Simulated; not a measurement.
# The gap of SrTlBrF2 (perovskite-derived) (P4/mmm): a ladder of methods and an error budget

Aim: a best estimate of the quasiparticle gap of SrTlBrF2 (perovskite-derived) (P4/mmm), with each correction and its cost laid out.

Calculated with an electronic-structure code; density functionals, hybrids, G0W0, plane waves, PAW.

## 1. The structure

It takes space group P4/mmm (No. 123, tetragonal). Conventional cell: a = 4.789 Å, b = 4.789 Å, c = 4.789 Å, α = 90.00°, β = 90.00°, γ = 90.00°. Nearest to Tl lie 8 F at 3.39 Å and 4 Br at 3.39 Å. Nearest to Sr lie 4 F at 2.39 Å and 2 Br at 2.39 Å. Nearest to F lie 2 Sr at 2.39 Å. Nearest to Br lie 2 Sr at 2.39 Å and 4 Tl at 3.39 Å. It derives from SrTlF3. Farther neighbours and most contacts between anions are not listed.

The start is a generated structure, not a measured one. Spin-orbit coupling is left out unless a step names it. The default PAW set here is soft_2. Its files were made with PBE.

## 2. Relaxing the structure

Gaps follow bond lengths, so the structure is brought to rest first.

This step: DFT, PBE-D3(BJ), plane waves, PAW.

The input, input.yaml:

```yaml
crystal:
  lattice:
    - [4.7888195187, 0.0, 0.0]
    - [0.0, 4.7888195187, 0.0]
    - [0.0, 0.0, 4.7888195187]
  atoms:
    - { symbol: Tl, position: [0.0, 0.0, 0.0] }
    - { symbol: Sr, position: [0.5, 0.5, 0.5] }
    - { symbol: F, position: [0.0, 0.5, 0.5] }
    - { symbol: Br, position: [0.5, 0.5, 0.0] }
    - { symbol: F, position: [0.5, 0.0, 0.5] }
kpoints:
  mp_grid: { grid: [4, 4, 4] }
hamiltonian:
  xc: pbe
  dispersion: d3bj
scf:
  occupations: { method: fermi_dirac, width: 0.02 }
relax:
  f_tol: 0.01
  max_steps: 100
  cell: {}
```

Command:

```sh
> dft run input.yaml --threads 4 --pin off --max-ram 17510MiB --backend cpu --events-out ev --progress --plain --runs-dir out
```

Numbers of over 12 decimals in the logs are rounded to 6 here.

Log:

```text
Engine: dft, aarch64-unknown-linux-gnu
Pseudopotentials: kind: paw
Pseudopotential: Tl, paw, valence charge 13, recommended cutoff 420 eV (normal), Tl.paw
Pseudopotential: Sr, paw, valence charge 10, recommended cutoff 420 eV (normal), Sr.paw
Pseudopotential: F, paw, valence charge 7, recommended cutoff 420 eV (normal), F.paw
Pseudopotential: Br, paw, valence charge 7, recommended cutoff 420 eV (normal), Br.paw
Functional definition: PBE
  parameter kappa = 0.804
  parameter beta = 0.066725
  exchange = pbe_x(kappa = kappa, mu = beta*pi^2/3)
  correlation = pbe_c(beta = beta)
Crystal: 5 atoms, lattice volume = 109.821 Å³
Basis set: ecut = 420 eV, 2109 PW (Γ), exchange–correlation on 72×72×72 points (8 copies of the dense FFT grid, shifted against one another)
Bands: 27, of which v1, the nominal top of the filled ones, is band 22 counted from 1 (21 counted from 0)
Symmetry: 16 space group operations
Space group: P4/mmm (ITA 123), of the structure as read, at distance tolerance 4.8e-5 Å
k-points: 18 of 64
Non-local potential: Tl, projectors of the file, l = 0: 2, l = 1: 2, l = 2: 2, l = 3: 1
Non-local potential: Sr, projectors of the file, l = 0: 3, l = 1: 2, l = 2: 2
Non-local potential: F, projectors of the file, l = 0: 2, l = 1: 2, l = 2: 1
Non-local potential: Br, projectors of the file, l = 0: 2, l = 1: 2, l = 2: 2
PAW form: soft (Blöchl's): semilocal exchange-correlation on the pseudo side does not see the compensation charge
PAW one-centre angular grid: Tl, 590 points (default); XC on 64 Gauss nodes
PAW one-centre angular grid: Sr, 110 points (default); XC on 64 Gauss nodes
PAW one-centre angular grid: F, 110 points (default); XC on 64 Gauss nodes
PAW one-centre angular grid: Br, 110 points (default); XC on 64 Gauss nodes
Initial density: superposition of atomic densities (neutral atoms: chi_scale 0, normalization atom), corrected by the library's trained network
Initial wavefunctions: pseudopotential atomic-orbital guess
Functional: x = pbe(κ = 0.804, μ = 0.219515), c = pbe(β = 0.066725)
SCF iter   1: F=—  HF=-19393.179303 eV  |F-HF|=—  |Δ(HF+E_count)|=         —  Δρ=2.73e-3  dr2=9.41e-3  ethr=1.77e-3  ⟨swp⟩=9.3  Hψ=2849  notcnv=0
preconditioner: auto → Resta (q_TF=auto, 2.343 Å⁻¹)  ε∞=3.8  [insulator: Δε(μ)=2.576 eV  Ē_g=13.741 eV  σ=0.020 eV  W_gap=1.00  n_scr=26 (ndim 8)  ℏωp=23.0 eV  f_vac=0.030  D(μ)=0.00/eV (n_scr^D=0)  ε∞_Penn≈3.8]
SCF iter   2: F=—  HF=-19393.176190 eV  |F-HF|=—  |Δ(HF+E_count)|=   3.11e-3  Δρ=1.39e-3  dr2=2.59e-3  ethr=2.14e-5  ⟨swp⟩=2.6  Hψ=1116  notcnv=0  defer=18
SCF iter   3: F=—  HF=-19393.175634 eV  |F-HF|=—  |Δ(HF+E_count)|=   5.56e-4  Δρ=6.71e-4  dr2=4.42e-4  ethr=5.89e-6  ⟨swp⟩=2.1  Hψ=874  notcnv=0  defer=18
[...]
relax step  15: F+E_penalty+E_count = -19396.06270822 eV  Δ(F+E_penalty+E_count) = -3.711e-2 eV  max|allowed force component| = 6.027e-29 eV/Å  Δτ_max = 0.0000 Å  P = +0.161 GPa  Ω = 140.797 Å³  stress off target by 4.60e-1 GPa  SCF on the basis re-selected at this cell (its energy is not comparable with the rows above)  (8 SCF iters)
[...]
relax step  19: F+E_penalty+E_count = -19396.06492149 eV  Δ(F+E_penalty+E_count) = -1.477e-3 eV  max|allowed force component| = 4.773e-30 eV/Å  Δτ_max = 0.0000 Å  P = +0.005 GPa  Ω = 141.843 Å³  stress off target by 2.64e-2 GPa  SCF on the basis re-selected at this cell (its energy is not comparable with the rows above)  (6 SCF iters)
basis re-selected at this cell: Δ(F+E_penalty+E_count) = -1.477e-3 eV, ΔP = +0.006 GPa vs the last step (what re-selecting the basis moved, of the pressure what is left beyond the Pulay correction that the steps carried, after the strain that the cell walked since its last selection, with what the two solves' SCF thresholds leave and, on support functions, any second-order correction that the steps lacked; it is no m [...]
SCF converged after 6 iterations
Free energy (F): -19396.064921 eV
Harris-Foulkes:  -19396.064921 eV  (|F-HF|=7.28e-12)
Internal energy: -19396.064921 eV  (E = F + TS)
E sigma→0 (E₀):  -19396.064921 eV
Fermi energy:    3.857679 eV
--- Per-component energies (eV) ---
  E_band       = -279.926036
  E_kinetic    = 1123.167711
  E_local      = -3540.415671  (includes V_loc(G=0)·N_el)
  E_nonlocal   = 737.103556
  E_hartree    = 1233.356490
  E_xc         = -829.815128
  E_vxc        = -613.691289  (∫ρ·V_xc dr)
  E_paw        = -15503.689661  (= ΣΔE_a)
  E_vpaw       = -452.807296  (= ΣTr[D̂ρ^β])
  E_aug_tail   = 0.004142  (compensation charges beyond the density's cutoff)
  E_ewald      = -2614.976350
  E_disp       = -0.800011  (pairwise vdW)
  E_smearing   = -0.000000  (= −TS)
  E_closure    = -0.000000  (closes the sum)
  Σ components = -19396.064921   (vs F -19396.064921, Δ=0.00e0)
--- Forces (eV/Å), atoms counted from 1 ---
  atom   1  Tl    -0.00000000     0.00000000     0.00000000
  atom   2  Sr     0.00000000     0.00000000     0.00000000
  atom   3  F     -0.00000000     0.00000000     0.00000000
  atom   4  Br    -0.00000000    -0.00000000     0.00000000
  atom   5  F     -0.00000000     0.00000000     0.00000000
  max |Σ_I F_I| component: 7.69e-30 eV/Å
--- Stress (GPa, compression-positive) ---
       -0.005752       0.000000       0.000000
        0.000000      -0.005752       0.000000
        0.000000       0.000000       0.026371
  P = ⅓ Tr σ = 0.0050 GPa (0.050 kbar)
--- Relaxed structure (16 steps of the walk, 15 accepted, 3 SCFs on fresh bases) ---
  F+E_penalty+E_count = -19396.06492149 eV   max|allowed force component| = 4.773e-30 eV/Å   (the final SCF, on the basis selected at the relaxed cell)
  cell:  # Å, volume = 141.8427 Å³
    - [4.763759, 0, 0.0]
    - [0, 4.763759, 0.0]
    - [0.0, 0.0, 6.250395]
  atoms:
    - { symbol: Tl, position: [0, 0, 0.0] }
    - { symbol: Sr, position: [0.5, 0.5, 0.500000] }
    - { symbol: F, position: [0, 0.5, 0.500000] }
    - { symbol: Br, position: [0.5, 0.5, 0.0] }
    - { symbol: F, position: [0.5, 0, 0.500000] }
```

The job ended after 16 s (4 threads of Arm Neoverse V2, shared host; peak memory 0.48 GiB).

Relaxation path:

| step | energy less that of the first step (eV) | largest force component (eV/Å) | pressure (GPa) | volume (Å³) |
| --- | --- | --- | --- | --- |
| 1 | 0.0000 | 0.0000 | 15.63 | 109.82 |
| 2 | -1.2272 | 0.0000 | 9.40 | 115.20 |
| 3 | -1.9671 | 0.0000 | 5.17 | 119.98 |
| 4 | -2.3640 | 0.0000 | 2.30 | 123.89 |
| 5 | -2.4997 | 0.0000 | 0.65 | 125.90 |
| 6 | -2.4997 | 0.0000 | -0.21 | 127.93 |
| 7 | -2.5008 | 0.0000 | -0.01 | 127.40 |
| 8* | -2.7357 | 0.0000 | 2.14 | 127.40 |
| 9 | -2.8147 | 0.0000 | 1.11 | 131.53 |
| 10 | -2.8483 | 0.0000 | 0.59 | 136.14 |
| 11 | -2.8511 | 0.0000 | 0.26 | 139.99 |
| 12 | -2.8272 | 0.0000 | -1.37 | 143.97 |
| 13 | -2.8503 | 0.0000 | 0.07 | 140.57 |
| 14 | -2.8497 | 0.0000 | -0.01 | 140.80 |
| 15* | -2.8868 | 0.0000 | 0.16 | 140.80 |
| 16 | -2.8873 | 0.0000 | 0.05 | 141.24 |
| 17 | -2.8875 | 0.0000 | 0.02 | 141.88 |
| 18 | -2.8876 | 0.0000 | 0.00 | 141.84 |
| 19* | -2.8890 | 0.0000 | 0.00 | 141.84 |

Relaxation steps marked * repeat the geometry before them on a plane-wave basis chosen anew for their cell, so energy and pressure can jump there. Relaxation step 12 was tried and not accepted.

The run keeps the 16 symmetry operations that it works with, so distortions that break them were not tested.

| cell as run | before | after | change |
| --- | --- | --- | --- |
| a (Å) | 4.789 | 4.764 | -0.5 % |
| b (Å) | 4.789 | 4.764 | -0.5 % |
| c (Å) | 4.789 | 6.250 | +30.5 % |
| volume (Å³/atom) | 21.96 | 28.37 | +29.2 % |

The relaxed structure:

```xyz
5
Lattice="4.7638 0.0000 0.0000 0.0000 4.7638 0.0000 0.0000 0.0000 6.2504" Properties=species:S:1:pos:R:3 pbc="T T T"
Tl    0.0000    0.0000    0.0000
Sr    2.3819    2.3819    3.1252
F     0.0000    2.3819    3.1252
Br    2.3819    2.3819    0.0000
F     2.3819    0.0000    3.1252
```

## 3. PBE bands

The cheap functional maps the bands first; the places of the edges decide which points the dearer methods must see.

This step: DFT, PBE, plane waves, PAW.

The input, input.yaml:

```yaml
crystal:
  lattice:
    - [4.7637587583, 0.0, 0.0]
    - [0.0, 4.7637587583, 0.0]
    - [0.0, 0.0, 6.2503945556]
  atoms:
    - { symbol: Tl, position: [0.0, 0.0, 0.0] }
    - { symbol: Sr, position: [0.5, 0.5, 0.5] }
    - { symbol: F, position: [0.0, 0.5, 0.5] }
    - { symbol: Br, position: [0.5, 0.5, 0.0] }
    - { symbol: F, position: [0.5, 0.0, 0.5] }
kpoints:
  mp_grid: { grid: [6, 6, 4] }
  band_path:
    path:
      - [[0.0, 0.0, 0.0], [0.0, 0.5, 0.0], [0.5, 0.5, 0.0], [0.0, 0.0, 0.0], [0.0, 0.0, 0.5], [0.0, 0.5, 0.5], [0.5, 0.5, 0.5], [0.0, 0.0, 0.5]]
      - [[0.0, 0.5, 0.0], [0.0, 0.5, 0.5]]
      - [[0.5, 0.5, 0.0], [0.5, 0.5, 0.5]]
    npoints: 10
hamiltonian:
  xc: pbe
scf:
  occupations: { method: fermi_dirac, width: 0.02 }
  n_extra_bands: 5
output:
  eigenvalues: true
  forces: true
  stress: true
  write_density: true
  write_potential: true
  elf: true
  volumetric_format: npy
```

Log:

```text
[...]
Crystal: 5 atoms, lattice volume = 141.843 Å³
Basis set: ecut = 420 eV, 2789 PW (Γ), exchange–correlation on 64×64×90 points (8 copies of the dense FFT grid, shifted against one another)
Bands: 27, of which v1, the nominal top of the filled ones, is band 22 counted from 1 (21 counted from 0)
Symmetry: 16 space group operations
[...]
k-points: 30 of 144
[...]
SCF iter   1: F=—  HF=-19395.265444 eV  |F-HF|=—  |Δ(HF+E_count)|=         —  Δρ=1.53e-3  dr2=5.82e-3  ethr=1.77e-3  ⟨swp⟩=8.5  Hψ=4631  notcnv=0
[...]
SCF iter   7: F=-19395.266314 eV  HF=-19395.266314 eV  |F-HF|=1.29e-8  |Δ(HF+E_count)|=   1.59e-7  Δρ=2.17e-6  dr2=1.16e-8  ethr=2.27e-10  ⟨swp⟩=15.0  Hψ=6708  notcnv=0
SCF 1 converged in 7 iterations: F = -19395.266314 eV  dr2 = 1.16e-8
[...]
NSCF: frozen V_eff on 93 k-points
SCF converged after 7 iterations
Free energy (F): -19395.266314 eV
[...]
Internal energy: -19395.266314 eV  (E = F + TS)
E sigma→0 (E₀):  -19395.266314 eV
Fermi energy:    3.857030 eV
[...]
--- Stress (GPa, compression-positive) ---
       -0.330045       0.000000       0.000000
        0.000000      -0.330045       0.000000
        0.000000       0.000000       0.393537
  P = ⅓ Tr σ = -0.0889 GPa (-0.889 kbar)
--- Band table (eV; the first three rows and the last of 30) ---
  k-point 0: bands = [... 18 lower, 1.1933, 1.3413, 1.3413, 1.3649, 6.9521, 8.3519, 8.6317, 8.6317, ... 1 higher]
  k-point 1: bands = [... 18 lower, 1.1674, 1.1776, 1.3399, 1.3399, 6.4348, 8.5792, 8.5792, 9.5512, ... 1 higher]
  k-point 2: bands = [... 18 lower, 1.1399, 1.1399, 1.3392, 1.3392, 6.0794, 8.5468, 8.5468, 9.7977, ... 1 higher]
  k-point 29: bands = [... 18 lower, 0.5808, 1.1731, 1.1731, 1.5386, 6.8911, 8.1958, 8.1958, 9.7508, ... 1 higher]
```

It took 3.4 s on 4 threads; peak memory 0.51 GiB; 13 s of CPU time.

Numbers from this step:

```
pressure             : -0.08885 GPa
filled bands         : 22
gap                  : 3.272 eV
valence top at       : X
conduction bottom at : X
least direct gap     : 3.272 eV
```

The gap is direct, at (0.000, 0.500, 0.000).

The electronic bands at the labelled points (eV, zero at the top of the highest nominally filled band):

| point | band 19 | band 20 | band 21 | band 22 | band 23 | band 24 | band 25 | band 26 |
| --- | --- | --- | --- | --- | --- | --- | --- | --- |
| Γ | -1.02 | -0.87 | -0.87 | -0.84 | 4.74 | 6.14 | 6.42 | 6.42 |
| halfway | -1.04 | -0.88 | -0.88 | -0.70 | 4.42 | 4.50 | 5.49 | 6.63 |
| X | -1.05 | -0.90 | -0.86 | 0.00 | 3.27 | 4.17 | 4.79 | 6.98 |
| halfway | -1.36 | -1.02 | -0.89 | -0.78 | 4.37 | 4.46 | 5.39 | 7.08 |
| M | -1.33 | -1.33 | -1.17 | -0.67 | 4.65 | 5.81 | 5.81 | 7.03 |
| halfway | -1.21 | -0.96 | -0.84 | -0.45 | 4.11 | 4.40 | 5.72 | 6.84 |
| Γ | -1.02 | -0.87 | -0.87 | -0.84 | 4.74 | 6.14 | 6.42 | 6.42 |
| halfway | -1.04 | -1.03 | -0.87 | -0.87 | 4.22 | 6.37 | 6.37 | 7.34 |
| Z | -1.07 | -1.07 | -0.87 | -0.87 | 3.87 | 6.34 | 6.34 | 7.59 |
| halfway | -1.11 | -1.07 | -0.90 | -0.63 | 3.89 | 4.69 | 5.48 | 8.26 |
| R | -1.13 | -1.03 | -0.92 | -0.01 | 3.54 | 3.89 | 4.77 | 8.29 |
| halfway | -1.41 | -0.99 | -0.79 | -0.79 | 4.22 | 4.68 | 5.49 | 7.94 |
| A | -1.63 | -1.04 | -1.04 | -0.67 | 4.68 | 5.99 | 5.99 | 7.54 |
| halfway | -1.21 | -1.01 | -0.85 | -0.48 | 4.06 | 4.25 | 5.84 | 8.23 |
| Z | -1.07 | -1.07 | -0.87 | -0.87 | 3.87 | 6.34 | 6.34 | 7.59 |
| jump to X | -1.05 | -0.90 | -0.86 | 0.00 | 3.27 | 4.17 | 4.79 | 6.98 |
| halfway | -1.09 | -1.04 | -0.89 | -0.01 | 3.41 | 4.02 | 4.78 | 7.66 |
| R | -1.13 | -1.03 | -0.92 | -0.01 | 3.54 | 3.89 | 4.77 | 8.29 |
| jump to M | -1.33 | -1.33 | -1.17 | -0.67 | 4.65 | 5.81 | 5.81 | 7.03 |
| halfway | -1.42 | -1.16 | -1.16 | -0.67 | 4.66 | 5.89 | 5.89 | 7.24 |
| A | -1.63 | -1.04 | -1.04 | -0.67 | 4.68 | 5.99 | 5.99 | 7.54 |

Electrostatic potential energy in the ac plane at fractional y = 0.500, with atoms of Sr and F and Br within 0.2 Å of it. With pseudopotentials it is smooth inside the atoms' cores, unlike the true potential.

Ten even steps from '_' (-80 eV) to '@' (9 eV), each cell a mean:
```
@@@@@@@@%%==..__::**@@@@@@@@
@@@@@@@@@@##==--++%%@@@@@@@@
@@@@@@@@@@@@%%%%%%@@@@@@@@@@
@@@@@@@@@@@@@@@@@@@@@@@@@@@@
@@@@@@@@@@@@@@@@@@@@@@@@@@@@
@@@@@@@@@@@@%%%%%%@@@@@@@@@@
@@@@@@@@%%##++++**%%@@@@@@@@
++##@@@@%%==____::**%%@@%%**
==++%%@@##::______==%%@@##==
==**@@@@##--______++%%@@%%++
##%%@@@@%%**--::==##@@@@@@%%
@@@@@@@@@@%%####%%%%@@@@@@@@
@@@@@@@@@@@@@@@@@@@@@@@@@@@@
@@@@@@@@@@@@@@@@@@@@@@@@@@@@
@@@@@@@@@@@@@@@@@@@@@@@@@@@@
@@@@@@@@@@%%**++##%%@@@@@@@@
@@@@@@@@%%++::..--##@@@@@@@@
@@@@@@@@%%--____..++@@@@@@@@
```
Columns run along a (4.8 Å; values clipped at the 3rd and 97th percentile), rows up along c (6.3 Å). Atoms in or near the plane, at fractional coordinates: Sr at (0.50, 0.50), F at (0.00, 0.50), Br at (0.50, 0.00).

ELF in the ac plane at fractional y = 0.500, with atoms of Sr and F and Br within 0.2 Å of it. It is the smooth field of the valence electrons, not physical close to the nuclei.

Values, 18 rows by 14 columns, each cell a mean:
```
0.01 0.07 0.35 0.72 0.86 0.73 0.21 0.08 0.43 0.84 0.82 0.59 0.21 0.03
0.01 0.05 0.27 0.64 0.82 0.86 0.75 0.67 0.81 0.86 0.77 0.49 0.15 0.02
0.01 0.02 0.13 0.45 0.71 0.82 0.86 0.87 0.85 0.79 0.62 0.30 0.07 0.01
0.01 0.01 0.03 0.15 0.38 0.53 0.60 0.62 0.58 0.49 0.29 0.08 0.02 0.01
0.11 0.07 0.03 0.02 0.05 0.08 0.10 0.10 0.09 0.06 0.03 0.02 0.04 0.09
0.46 0.36 0.16 0.03 0.07 0.24 0.42 0.46 0.36 0.16 0.03 0.06 0.25 0.42
0.74 0.67 0.40 0.07 0.29 0.71 0.83 0.84 0.80 0.58 0.11 0.17 0.54 0.71
0.76 0.79 0.58 0.12 0.51 0.83 0.73 0.61 0.80 0.79 0.24 0.28 0.72 0.79
0.52 0.76 0.66 0.15 0.60 0.81 0.35 0.09 0.60 0.82 0.31 0.34 0.77 0.68
0.67 0.78 0.63 0.13 0.56 0.83 0.56 0.34 0.72 0.81 0.28 0.31 0.75 0.75
0.78 0.74 0.49 0.09 0.40 0.80 0.84 0.82 0.84 0.70 0.17 0.22 0.63 0.78
0.60 0.51 0.26 0.04 0.14 0.46 0.66 0.70 0.60 0.34 0.06 0.10 0.38 0.56
0.25 0.17 0.06 0.02 0.03 0.08 0.14 0.16 0.11 0.05 0.02 0.03 0.10 0.22
0.03 0.02 0.02 0.06 0.18 0.28 0.33 0.34 0.31 0.24 0.12 0.03 0.02 0.03
0.01 0.02 0.08 0.32 0.61 0.75 0.81 0.82 0.79 0.71 0.51 0.20 0.04 0.01
0.01 0.04 0.21 0.58 0.79 0.86 0.85 0.83 0.86 0.84 0.72 0.42 0.12 0.02
0.01 0.06 0.32 0.69 0.85 0.80 0.46 0.30 0.62 0.86 0.80 0.55 0.19 0.03
0.02 0.08 0.37 0.73 0.86 0.64 0.08 0.01 0.27 0.81 0.83 0.60 0.22 0.03
```
Columns run along a (4.8 Å), rows up along c (6.3 Å). Atoms in or near the plane, at fractional coordinates: Sr at (0.50, 0.50), F at (0.00, 0.50), Br at (0.50, 0.00).

## 4. PBE+SOC

The many-body steps leave out spin-orbit coupling, so its effect is taken from a two-component run, with twice the bands.

This step: DFT, PBE with spin-orbit coupling, plane waves, PAW.

input.yaml, the sections that differ from step 3:

```yaml
kpoints:
  mp_grid: { grid: [6, 6, 4] }
  band_path:
    path:
      - [0.0, 0.0, 0.0]
      - [0.0, 0.5, 0.0]
      - [0.5, 0.5, 0.0]
      - [0.0, 0.0, 0.5]
      - [0.0, 0.5, 0.5]
      - [0.5, 0.5, 0.5]
    npoints: 1
scf:
  occupations: { method: fixed }
  n_extra_bands: 10
magnetization:
  noncollinear: true
  spin_orbit: true
# crystal, hamiltonian, output: as in step 3
```

Log:

```text
[...]
non-collinear run that drives no moment, with spin-orbit: no starting moment large enough to seed its density (crystal.atoms[].spin), no starting occupations that ask for one, no magnetisation constraint and no magnetic field, so the semilocal B_xc is pinned to zero
Crystal: 5 atoms, lattice volume = 141.843 Å³
[...]
k-point 0: bands = [... 40 lower, 1.3786, 1.3786, 1.3940, 1.3940, 6.5161, 6.5161, 8.2128, 8.2128, ... 6 higher]
  k-point 1: bands = [... 40 lower, 1.3045, 1.3045, 1.3763, 1.3763, 6.1510, 6.1510, 7.9848, 7.9848, ... 6 higher]
  k-point 2: bands = [... 40 lower, 1.3009, 1.3009, 1.3749, 1.3749, 5.8546, 5.8546, 7.9134, 7.9134, ... 6 higher]
  k-point 29: bands = [... 40 lower, 1.1872, 1.1872, 1.5381, 1.5381, 6.4843, 6.4843, 8.0380, 8.0380, ... 6 higher]
[key lines of the parts left out:]
SCF converged after 12 iterations
Magnetization: |M| = 0.0000 μB,  M = (+0.0000, +0.0000, +0.0000) μB
Free energy (F): -19431.891938 eV
Fermi energy:    2.224863 eV
P = ⅓ Tr σ = -0.1619 GPa (-1.619 kbar)
```

Run time: 16 s. Hardware: 4 threads; peak memory 0.95 GiB.

This step gave:

```
pressure             : -0.1619 GPa
gap                  : 2.872 eV
valence top at       : X
conduction bottom at : X
least direct gap     : 2.872 eV
```

The gap stands −0.40 eV against PBE.

## 5. r2SCAN

r2SCAN sits between gradient functionals and hybrids in what it does to gaps, at little more than semilocal cost.

This step: DFT, r2SCAN, plane waves, PAW.

Edit input.yaml of step 4 so:

```diff
@@ -23,9 +23,6 @@
 hamiltonian:
-  xc: pbe
+  xc: r2scan
 scf:
   occupations: { method: fixed }
-  n_extra_bands: 10
-magnetization:
-  noncollinear: true
-  spin_orbit: true
+  n_extra_bands: 5
 output:
@@ -34,5 +31 @@
   stress: true
-  write_density: true
-  write_potential: true
-  elf: true
-  volumetric_format: npy
```

Log:

```text
[...]
Crystal: 5 atoms, lattice volume = 141.843 Å³
Basis set: ecut = 500 eV, 3647 PW (Γ), exchange–correlation on 144×144×192 points (64 copies of the dense FFT grid, shifted against one another)
Bands: 27, of which v1, the nominal top of the filled ones, is band 22 counted from 1 (21 counted from 0)
Symmetry: 16 space group operations
[...]
k-points: 30 of 144
[...]
k-point 0: bands = [... 18 lower, 0.6889, 0.8365, 0.8365, 0.8952, 6.9503, 8.5853, 8.7772, 8.7772, ... 1 higher]
  k-point 1: bands = [... 18 lower, 0.6581, 0.6918, 0.8331, 0.8331, 6.4267, 8.7207, 8.7207, 9.7073, ... 1 higher]
  k-point 2: bands = [... 18 lower, 0.6225, 0.6225, 0.8309, 0.8309, 6.0641, 8.6862, 8.6862, 9.8750, ... 1 higher]
  k-point 29: bands = [... 18 lower, 0.1573, 0.6824, 0.6824, 1.0105, 6.8772, 8.2957, 8.2957, 9.8458, ... 1 higher]
[key lines of the parts left out:]
SCF converged after 7 iterations
Free energy (F): -19433.677545 eV
Fermi energy:    1.853421 eV
P = ⅓ Tr σ = -1.1120 GPa (-11.120 kbar)
```

Wall time 5 s (4 threads); peak memory 0.74 GiB; 19 s of CPU time.

This step gave:

```yaml
pressure: -1.112 GPa
gap: 3.708 eV
valence_top_at: X
conduction_bottom_at: X
least_direct_gap: 3.708 eV
```

The gap stands +0.44 eV against PBE.

[end of part 1 of 2]

[Paths, hosts, dates, memory and timing lines, banners, echoed tables and standing remarks are left out of the program output.]

[Logs are printed without paths, hosts, clocks, repeated set-up lines and the standing remarks that a program may print on its own settings, such as how far it seeks lower states.]

[Runs of the session that timed out or met a known fault of the program may be left out.]

[Cells called generated may have been cut or substituted from an entry of the Crystallography Open Database or the Materials Project.]

[Hosts, paths, dates, database ids (printed as entryN), source tags and the programs' standing remarks are cut or masked in the printed files.]
